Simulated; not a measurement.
System: SiBr3, charge 0, multiplicity 2. It need not be the lowest isomer of its formula. 
Coordinates optimised at B3LYP-D3(BJ)/def2-TZVP:
```xyz
4

Si     0.0168    -0.0327     0.6426
Br     2.0884    -0.2923    -0.1553
Br    -0.7880     1.9619     0.0345
Br    -1.3071    -1.6565    -0.1362
```
Charge 0, spin multiplicity 2.

Property: atomisation energy (electronic, to ground-state atoms), in kcal/mol. Valence correlation only, unless marked. Open shells are spin-unrestricted. No spin-orbit coupling. The frozen core is the preceding noble-gas configuration, with the filled d and f shells of earlier blocks. No relativistic terms. The coupled-cluster limit lacks core correlation, which all-electron functionals hold. CBS marks a two-point X^-3 extrapolation of the correlation energy; Hartree-Fock from the larger set.

```
level                                        program  atomisation energy (kcal/mol)
------------------------------------  --------------  -----------------------------
B97M-V/def2-TZVPD                            unnamed                          237.5
r2SCANh/def2-TZVPD                           unnamed                              ?
HSE06-D3(BJ)/def2-TZVPD              unnamed + dftd3                          241.8
wB97M-V/def2-TZVPD                           unnamed                          231.9
SCS-MP2/def2-TZVPP                           unnamed                          224.0
CCSD/def2-SVP                                unnamed                          198.8
CCSD/def2-TZVPP                              unnamed                              ?
CCSD/def2-QZVPP                              unnamed                          220.8
CCSD(T)/CBS(def2-TZVPPD,def2-QZVPPD)         unnamed                              ?
```

**Question.** Some entries are withheld; supply them.

**Answer.** 
- r2SCANh/def2-TZVPD, atomisation energy (kcal/mol): 242.2
- CCSD/def2-TZVPP, atomisation energy (kcal/mol): 213.7
- CCSD(T)/CBS(def2-TZVPPD,def2-QZVPPD), atomisation energy (kcal/mol): 234.7
